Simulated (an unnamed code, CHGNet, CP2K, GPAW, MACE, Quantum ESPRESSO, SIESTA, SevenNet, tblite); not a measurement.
# Quantum ESPRESSO on Ge(100) slab, H on the bottom face, dimerised (64 atoms): settings against a plane-wave reference

Aim: run Ge(100) slab, H on the bottom face, dimerised (64 atoms) in Quantum ESPRESSO and see how near its forces come to a plane-wave reference.

Program: Quantum ESPRESSO 7.5. Level of theory: the method is named at each step. Results are calculated unless marked as measured.

## 1. The starting structure

The cell holds 64 atoms: 48 Ge and 16 H. Its edges and angles: a = 16.003 Å, b = 8.002 Å, c = 17.956 Å, α = 90.0°, β = 90.0°, γ = 90.0°. It derives from Ge (diamond-structure). Diamond-structure Ge (a = 5.658 Å), (100) slab of 6 atomic planes, 4 x 2 surface cells, H on the broken bonds of the bottom face, 10 Å of vacuum; top atoms paired into dimers, p(2x2) buckling; displaced by a Gaussian of 0.02 Å. Then every atom was moved at random, 0.02 Å r.m.s. a Cartesian component (hydrogen 0.6 of that). Regions: slab, 48 atoms (48 Ge); hydrogen, 16 atoms (16 H). Vacuum lies along c.

The yardstick, on the same geometry:

```
method                 : Kohn-Sham DFT, PBE, PAW, plane waves (unnamed code); cutoff 420 eV, Γ point, fermi-dirac smearing of 0.05 eV; PAW set soft_2
r.m.s. force component : 0.615 eV/Å
longest force          : 3.734 eV/Å
SCF cycles             : 12
time                   : 17 s on 8 threads of Arm Neoverse V2, shared host
CPU time               : 2.1 min
```

## 2. PBE, sssp-1.3.0-efficiency, 45/360 Ry

Method: Kohn-Sham DFT, PBE, SSSP efficiency 1.3.0 pseudopotentials, plane waves.

File pw.in:

```
&control
  calculation = 'scf'
  pseudo_dir = './pseudo'
  outdir = './tmp'
  disk_io = 'none'
  tprnfor = .true.
/
&system
  ibrav = 0
  nat = 64
  ntyp = 2
  ecutwfc = 45
  ecutrho = 360
  nosym = .true.
  occupations = 'smearing'
  smearing = 'fd'
  degauss = 0.003675
/
&electrons
  conv_thr = 3.2e-07
  electron_maxstep = 100
  mixing_beta = 0.2
  mixing_mode = 'local-TF'
  diagonalization = 'david'
/
ATOMIC_SPECIES
Ge 72.630 Ge.upf
H 1.008 H.upf
CELL_PARAMETERS angstrom
16.00324 0.00000 0.00000
0.00000 8.00162 0.00000
0.00000 0.00000 17.95585
ATOMIC_POSITIONS crystal
Ge 0.12606 0.25051 0.32667
Ge 0.00215 0.24699 0.40412
Ge 0.00001 0.49928 0.48454
Ge 0.12589 0.00659 0.56246
Ge 0.12593 0.25153 0.64358
Ge 0.00063 0.35203 0.71933
Ge 0.12772 0.74774 0.32805
Ge 0.00098 0.75147 0.40564
Ge 0.99898 0.99893 0.48554
Ge 0.12876 0.50427 0.56212
Ge 0.12362 0.74897 0.64748
Ge 0.00530 0.65008 0.68293
Ge 0.37787 0.25327 0.32580
Ge 0.25037 0.24618 0.40739
Ge 0.25142 0.49782 0.48540
Ge 0.37732 0.99927 0.56427
Ge 0.37704 0.24972 0.64440
Ge 0.25069 0.34604 0.68388
Ge 0.37836 0.75067 0.32814
Ge 0.25399 0.75231 0.40502
Ge 0.25443 0.99562 0.48605
Ge 0.37373 0.49867 0.56326
Ge 0.37563 0.74476 0.64187
Ge 0.24972 0.64898 0.71858
Ge 0.62628 0.24782 0.32618
Ge 0.50161 0.24733 0.40695
Ge 0.50144 0.49548 0.48667
Ge 0.62515 0.99537 0.56202
Ge 0.62597 0.24095 0.64510
Ge 0.50136 0.34644 0.72208
Ge 0.62680 0.74806 0.32693
Ge 0.50525 0.75720 0.40646
Ge 0.50352 0.99500 0.48558
Ge 0.62814 0.49997 0.56245
Ge 0.62558 0.74183 0.64322
Ge 0.50249 0.64998 0.68159
Ge 0.87547 0.24592 0.32696
Ge 0.75120 0.25011 0.40455
Ge 0.75096 0.50858 0.48575
Ge 0.87157 0.99290 0.56563
Ge 0.87693 0.24780 0.64284
Ge 0.74978 0.34792 0.68556
Ge 0.87722 0.74438 0.32816
Ge 0.75334 0.74461 0.40886
Ge 0.75102 0.00136 0.48575
Ge 0.87559 0.49906 0.56414
Ge 0.87479 0.75159 0.64202
Ge 0.75218 0.65533 0.72160
H 0.12674 0.09339 0.27773
H 0.12565 0.40376 0.27862
H 0.12799 0.90915 0.28015
H 0.12791 0.59238 0.27700
H 0.37802 0.09790 0.27814
H 0.37393 0.40250 0.27774
H 0.37661 0.90406 0.27772
H 0.37639 0.58931 0.27975
[... 4 atom lines left out ...]
H 0.87511 0.09533 0.27900
H 0.87346 0.40538 0.27801
H 0.87516 0.90082 0.28180
H 0.87623 0.59492 0.28067
K_POINTS gamma
```

The run is started by

```
$ OMP_NUM_THREADS=1 mpirun -np 4 pw.x -in pw.in > output.txt
```

The program printed:

```text
Program PWSCF
     gamma-point specific algorithms are used
     one sub-group per band group will be used
     scalapack distributed-memory algorithm (size of sub-group:  2*  2 procs)
     Parallelization info
     sticks:   dense  smooth     PW     G-vecs:    dense   smooth      PW
     Min        3276    1641    410               447436   158213   19774
     Max        3278    1644    412               447446   158216   19776
     Sum       13109    6569   1645              1789769   632857   79101
     bravais-lattice index     =            0
     lattice parameter (alat)  =      30.2417  a.u.
     unit-cell volume          =   15516.3087 (a.u.)^3
     number of atoms/cell      =           64
     number of atomic types    =            2
     number of electrons       =       688.00
     number of Kohn-Sham states=          413
     kinetic-energy cutoff     =      45.0000  Ry
     charge density cutoff     =     360.0000  Ry
     scf convergence threshold =      3.2E-07
     mixing beta               =       0.2000
     number of iterations used =            8  local-TF  mixing
     Exchange-correlation= PBE
                           (   1   4   3   4   0   0   0)
     crystal axes: (cart. coord. in units of alat)
               a(1) = (   1.000000   0.000000   0.000000 )
               a(2) = (   0.000000   0.500000   0.000000 )
               a(3) = (   0.000000   0.000000   1.122013 )
     reciprocal axes: (cart. coord. in units 2 pi/alat)
               b(1) = (  1.000000  0.000000  0.000000 )
               b(2) = (  0.000000  2.000000  0.000000 )
               b(3) = (  0.000000  0.000000  0.891255 )
     PseudoPot. # 1 for Ge:
     Pseudo is Ultrasoft + core correction, Zval = 14.0
     PseudoPot. # 2 for H :
     Pseudo is Ultrasoft, Zval =  1.0
     atomic species   valence    mass     pseudopotential
     Ge               14.00    72.63000     Ge( 1.00)
     H                 1.00     1.00800     H ( 1.00)
     No symmetry found
   Cartesian axes
     number of k points=     1  Fermi-Dirac smearing, width (Ry)=  0.0037
                       cart. coord. in units 2pi/alat
        k(    1) = (   0.0000000   0.0000000   0.0000000), wk =   2.0000000
     Dense  grid:   894885 G-vectors     FFT dimensions: ( 192,  96, 216)
     Smooth grid:   316429 G-vectors     FFT dimensions: ( 135,  72, 150)
     Initial potential from superposition of free atoms
     starting charge     687.9579, renormalised to     688.0000
     negative rho (up, down):  9.467E-05 0.000E+00
     Starting wfcs are  448 randomized atomic wfcs
     Self-consistent Calculation
     iteration #  1     ecut=    45.00 Ry     beta= 0.20
     Threshold (ethr) on eigenvalues was too large:
     Diagonalizing with lowered threshold
     negative rho (up, down):  2.449E-08 0.000E+00
     total energy              =  -10272.51414074 Ry
     estimated scf accuracy    <       2.10705609 Ry
     iteration #  2     ecut=    45.00 Ry     beta= 0.20
     total energy              =  -10271.99095166 Ry
     estimated scf accuracy    <       1.59284048 Ry
     iteration #  3     ecut=    45.00 Ry     beta= 0.20
     total energy              =  -10272.12561405 Ry
     estimated scf accuracy    <       0.15263789 Ry
     iteration #  4     ecut=    45.00 Ry     beta= 0.20
     total energy              =  -10272.11173313 Ry
     estimated scf accuracy    <       0.12504104 Ry
     iteration #  5     ecut=    45.00 Ry     beta= 0.20
     total energy              =  -10272.11001700 Ry
     estimated scf accuracy    <       0.04704163 Ry
     iteration #  6     ecut=    45.00 Ry     beta= 0.20
     total energy              =  -10272.10763565 Ry
     estimated scf accuracy    <       0.02597075 Ry
[...]
negative rho (up, down):  6.197E-05 0.000E+00
[...]
negative rho (up, down):  2.938E-04 0.000E+00
[...]
negative rho (up, down):  6.637E-04 0.000E+00
[...]
negative rho (up, down):  7.679E-04 0.000E+00
[...]
total energy              =  -10272.10567943 Ry
[...]
iteration # 15     ecut=    45.00 Ry     beta= 0.20
[...]
total energy              =  -10272.10567822 Ry
     estimated scf accuracy    <       0.00000151 Ry
     iteration # 16     ecut=    45.00 Ry     beta= 0.20
     negative rho (up, down):  2.161E-05 0.000E+00
     total energy              =  -10272.10567939 Ry
     estimated scf accuracy    <       0.00000036 Ry
     iteration # 17     ecut=    45.00 Ry     beta= 0.20
     negative rho (up, down):  6.044E-05 0.000E+00
     End of self-consistent calculation
          k = 0.0000 0.0000 0.0000 ( 39551 PWs)   bands (ev):
   -23.2533 -23.1636 -23.1328 -23.1145 -23.1128 -23.1090 -23.0707 -23.0673
   -23.0628 -23.0575 -23.0526 -23.0478 -23.0395 -23.0268 -23.0234 -23.0196
   -23.0188 -23.0167 -23.0122 -23.0053 -23.0034 -22.9986 -22.9979 -22.9943
   -22.9908 -22.9885 -22.9849 -22.9818 -22.9774 -22.9739 -22.9662 -22.9652
   -22.9587 -22.9554 -22.9498 -22.9425 -22.9390 -22.9365 -22.9285 -22.9244
   -22.8646 -22.8464 -22.8363 -22.8326 -22.8291 -22.8235 -22.8153 -22.8123
[...]
5.4557   5.4806   5.5302   5.5625   5.5832   5.6303   5.6713   5.7725
     5.8254   5.8615   5.9922   6.0128   6.0601   6.1269   6.1876   6.2124
     6.2239   6.2483   6.3574   6.3757   6.4135   6.4273   6.4597   6.5075
     6.5671   6.6166   6.6393   6.7078   6.7786
     the Fermi energy is     1.4646 ev
!    total energy              =  -10272.10568049 Ry
     estimated scf accuracy    <       0.00000015 Ry
     smearing contrib. (-TS)   =      -0.01554295 Ry
     internal energy E=F+TS    =  -10272.09013753 Ry
     The total energy is F=E-TS. E is the sum of the following terms:
     one-electron contribution =  -27728.09081559 Ry
     hartree contribution      =   14334.48839081 Ry
     xc contribution           =   -2810.22155014 Ry
     ewald contribution        =    5931.73383739 Ry
     convergence has been achieved in  17 iterations
     negative rho (up, down):  6.044E-05 0.000E+00
     Forces acting on atoms (cartesian axes, Ry/au):
     atom    1 type  1   force =     0.00646181   -0.02447736    0.01694597
     atom    2 type  1   force =    -0.01132656    0.00926856    0.00875682
     atom    3 type  1   force =     0.00812171   -0.00828759   -0.00452965
     atom    4 type  1   force =     0.00315247   -0.02553463    0.01274181
     atom    5 type  1   force =    -0.06430888   -0.00732556   -0.00761857
     atom    6 type  1   force =     0.00264266   -0.03232488    0.01515731
[...]
atom   62 type  2   force =     0.00003584   -0.02731356    0.00189607
     atom   63 type  2   force =    -0.00066113   -0.00266031   -0.01288281
     atom   64 type  2   force =     0.00185620   -0.01906365   -0.02604528
     Total force =     0.329696     Total SCF correction =     0.001555
     Message from routine punch:
     Nothing written, as per user request (disk_io='none')
```

Banners, paths, timers and routine set-up lines are dropped from the logs unmarked, and long logs keep their key lines alone; longer cuts are marked.

Compared with the plane-wave run:

* r.m.s. force component: 0.6118 eV/Å
* r.m.s. difference of force components: 6.239 meV/Å
* longest difference of force vectors: 22.13 meV/Å
* force difference over r.m.s. force: 1.014 %
* slope of forces against the reference's: 0.9947
* correlation of force components: 1

Length of the force difference by element (eV/Å):

```
element  atoms    mean   most
     Ge     48  0.0076  0.022
      H     16   0.015  0.018
```

The surroundings of Ge11, which bears the longest force among the free atoms, nearest first, numbered as they follow in the input and with coordinates relative to it.

```
atom      x      y      z  distance (Å)  bonds     Fx     Fy  Fz (eV/Å)
Ge11   0.00   0.00   0.00          0.00      4   3.09   1.74      -1.09
Ge12  -1.89  -0.79   0.64          2.15      3  -2.63  -1.07       0.60
Ge10   0.08  -1.96  -1.53          2.49      4  -0.53  -0.25      -0.30
Ge24   2.02  -0.80   1.28          2.52      3   0.20   0.62       0.39
 Ge4   0.04   2.06  -1.53          2.57      4   0.08  -0.66       0.33
Ge18   2.03  -3.22   0.65          3.87      3   0.23   0.65       0.46
 Ge6  -1.97  -3.18   1.29          3.95      3   0.07  -0.83       0.39
 Ge5   0.04  -3.98  -0.07          3.98      4  -1.65  -0.19      -0.20
Ge47  -3.98   0.02  -0.10          3.98      4  -0.60  -0.61       0.66
```

Forces lie 1.0 % from the reference's.

## 3. PBE, gbrv-1.5, 40/200 Ry

Method: Kohn-Sham DFT, PBE, GBRV 1.5 ultrasoft pseudopotentials, plane waves.

The pseudopotential files are exchanged too: ./pseudo now holds the set gbrv-pbe-1.5.

Changes to pw.in since step 2:

```diff
@@ -11,4 +11,4 @@
   ntyp = 2
-  ecutwfc = 45
-  ecutrho = 360
+  ecutwfc = 40
+  ecutrho = 200
   nosym = .true.
```

The program printed:

```text
[banner, memory and clock lines left out]
Program PWSCF
     gamma-point specific algorithms are used
     one sub-group per band group will be used
     bravais-lattice index     =            0
[... lines left out ...]
     number of electrons       =       688.00
[... lines left out ...]
     scf convergence threshold =      3.2E-07
[... lines left out ...]
     number of k points=     1  Fermi-Dirac smearing, width (Ry)=  0.0037
[... lines left out ...]
     total energy              =  -10272.50266665 Ry
[... lines left out ...]
     total energy              =  -10271.98290183 Ry
[... lines left out ...]
     total energy              =  -10272.11480192 Ry
[... lines left out ...]
     total energy              =  -10272.09579206 Ry
[... lines left out ...]
     total energy              =  -10272.09579244 Ry
[... lines left out ...]
     5.8244   5.8606   5.9804   5.9992   6.0575   6.1257   6.1850   6.2064
     6.2169   6.2439   6.3549   6.3707   6.4107   6.4223   6.4512   6.4982
     6.5630   6.6144   6.6371   6.7062   6.7777
     the Fermi energy is     1.4639 ev
!    total energy              =  -10272.09579307 Ry
     estimated scf accuracy    <       0.00000031 Ry
     smearing contrib. (-TS)   =      -0.01554144 Ry
     internal energy E=F+TS    =  -10272.08025163 Ry
     The total energy is F=E-TS. E is the sum of the following terms:
     one-electron contribution =  -27728.05369995 Ry
     hartree contribution      =   14334.47437426 Ry
     xc contribution           =   -2810.23476334 Ry
     ewald contribution        =    5931.73383740 Ry
     convergence has been achieved in  16 iterations
     negative rho (up, down):  3.197E-04 0.000E+00
     Forces acting on atoms (cartesian axes, Ry/au):
     atom    1 type  1   force =     0.00643358   -0.02454509    0.01732103
     atom    2 type  1   force =    -0.01131309    0.00923873    0.00867472
     atom    3 type  1   force =     0.00817885   -0.00828132   -0.00442223
[...]
atom   63 type  2   force =    -0.00067231   -0.00208302   -0.01313322
     atom   64 type  2   force =     0.00184433   -0.01972771   -0.02637294
     Total force =     0.329498     Total SCF correction =     0.002960
     Message from routine punch:
     Nothing written, as per user request (disk_io='none')
```

Numbers from this run, and their distance from the reference:

| Quantity | Value |
| --- | --- |
| r.m.s. force component | 0.6114 eV/Å |
| r.m.s. difference of force components | 5.127 meV/Å |
| longest difference of force vectors | 25.75 meV/Å |
| force difference over r.m.s. force | 0.8337 % |
| slope of forces against the reference's | 0.9942 |
| correlation of force components | 1 |

Against the first run (1.0 %), the force difference from the reference is 0.83 %.

## 4. PBE, sssp-1.3.0-efficiency, 25/200 Ry

Method: Kohn-Sham DFT, PBE, SSSP efficiency 1.3.0 pseudopotentials, plane waves.

The pseudopotential files are exchanged too: ./pseudo now holds the set sssp-pbe-1.3.0-efficiency.

Changes to pw.in since step 3:

```diff
@@ -11,3 +11,3 @@
   ntyp = 2
-  ecutwfc = 40
+  ecutwfc = 25
   ecutrho = 200
```

The program printed:

```text
[banner, memory and clock lines left out]
Program PWSCF
     gamma-point specific algorithms are used
     one sub-group per band group will be used
     bravais-lattice index     =            0
[... lines left out ...]
     number of electrons       =       688.00
[... lines left out ...]
     scf convergence threshold =      3.2E-07
[... lines left out ...]
     number of k points=     1  Fermi-Dirac smearing, width (Ry)=  0.0037
[... lines left out ...]
     total energy              =  -10266.25154825 Ry
[... lines left out ...]
     total energy              =  -10265.55335634 Ry
[... lines left out ...]
     total energy              =  -10265.73577367 Ry
[... lines left out ...]
     total energy              =  -10265.72770541 Ry
[... lines left out ...]
     total energy              =  -10265.72771153 Ry
[... lines left out ...]
     5.8119   5.8472   5.9605   5.9781   6.0436   6.1167   6.1720   6.1879
     6.1993   6.2287   6.3407   6.3538   6.3974   6.4059   6.4345   6.4809
     6.5502   6.6026   6.6241   6.6944   6.7641
     the Fermi energy is     1.4566 ev
!    total energy              =  -10265.72771524 Ry
     estimated scf accuracy    <       0.00000030 Ry
     smearing contrib. (-TS)   =      -0.01562922 Ry
     internal energy E=F+TS    =  -10265.71208603 Ry
     The total energy is F=E-TS. E is the sum of the following terms:
     one-electron contribution =  -27704.22683687 Ry
     hartree contribution      =   14310.95068480 Ry
     xc contribution           =   -2804.16977135 Ry
     ewald contribution        =    5931.73383740 Ry
     convergence has been achieved in  17 iterations
     negative rho (up, down):  1.448E-07 0.000E+00
     Forces acting on atoms (cartesian axes, Ry/au):
     atom    1 type  1   force =     0.00627832   -0.02424599    0.01759461
     atom    2 type  1   force =    -0.01113463    0.00895521    0.00883578
     atom    3 type  1   force =     0.00798222   -0.00833361   -0.00441443
[...]
atom   63 type  2   force =    -0.00069040   -0.00163943   -0.01345164
     atom   64 type  2   force =     0.00186490   -0.02011668   -0.02666967
     Total force =     0.328183     Total SCF correction =     0.002850
     Message from routine punch:
     Nothing written, as per user request (disk_io='none')
```

Compared with the plane-wave run:

| Item | Value |
| --- | --- |
| r.m.s. force component | 0.609 eV/Å |
| r.m.s. difference of force components | 11.77 meV/Å |
| longest difference of force vectors | 41.03 meV/Å |
| force difference over r.m.s. force | 1.913 % |
| slope of forces against the reference's | 0.9901 |
| correlation of force components | 0.9999 |
| energy less the same-level run's | 1356 meV/atom |
| r.m.s. force difference from the same-level run | 13.17 meV/Å |

This is a coarse setting, run to see what it loses.

Against the first run (1.0 %), the force difference from the reference is 1.9 %: the cutoff matters here.

## 5. All runs compared

Differences are against the plane-wave reference, forces as r.m.s. over components; share is that over the reference's r.m.s. force, slope the least-squares factor from reference forces to these. Total energies of different programs have different zeros and aren't compared.

```
                                              run  Δ force, r.m.s. (meV/Å)  share (%)  slope  cores  CPU time  memory (GiB)
                                        reference                        -          -      -      8   2.1 min           2.8
         QE PBE, sssp-1.3.0-efficiency, 45/360 Ry                     6.24       1.01  0.995      4         -             -
                      QE PBE, gbrv-1.5, 40/200 Ry                     5.13      0.834  0.994      4         -             -
QE PBE, sssp-1.3.0-efficiency, 25/200 Ry (coarse)                     11.8       1.91  0.990      4         -             -
```

Rows marked coarse were listed beforehand as settings not expected to be converged; some can still land near the reference.

CPU time is summed over cores on a shared host, where runs went side by side, so it is rough.

Within one program, basis, potentials and functional, energies share a zero. Each run against its twin at the usual cutoff or grid and solver:

```
                                     run                              twin  Δ energy (meV/atom)  Δ force, r.m.s. (meV/Å)
QE PBE, sssp-1.3.0-efficiency, 25/200 Ry  sssp-1.3.0-efficiency, 45/360 Ry                 1356                     13.2
```

## 6. What came out

| Quantity | Value |
| --- | --- |
| nearest in forces | QE PBE, gbrv-1.5, 40/200 Ry, 0.83 % |

What this shows: PBE on plane waves or a grid with other potentials, cutoffs or grids, coarse settings apart, differs from the reference by 0.83 % (QE PBE, gbrv-1.5, 40/200 Ry) to 1.0 % (QE PBE, sssp-1.3.0-efficiency, 45/360 Ry) of the r.m.s. force; this holds the reference's own error, so differences of a few per cent don't tell which side is nearer the exact PBE result (QE's 45 Ry are 612 eV, against the reference's 420 eV). Runs with settings chosen to be coarse differ by 1.9 % (QE PBE, sssp-1.3.0-efficiency, 25/200 Ry), their programs' other errors included. The runs have no spin polarisation, so any moments at edges, vacancies or dangling bonds can't form. The electronic-structure runs sample only Γ, in a cell whose shortest periodic width is 8 Å, which is coarse for a cell with partly filled levels.

[Also dropped from logs without a mark: logging warnings of Python, and SIESTA's first energy breakdown and zero terms.]

[Logs are printed without paths, hosts, clocks, repeated set-up lines and the standing remarks that a program may print on its own settings, such as how far it seeks lower states.]

[Hosts, paths, dates, database ids (printed as entryN), source tags and the programs' standing remarks are cut or masked in the printed files.]
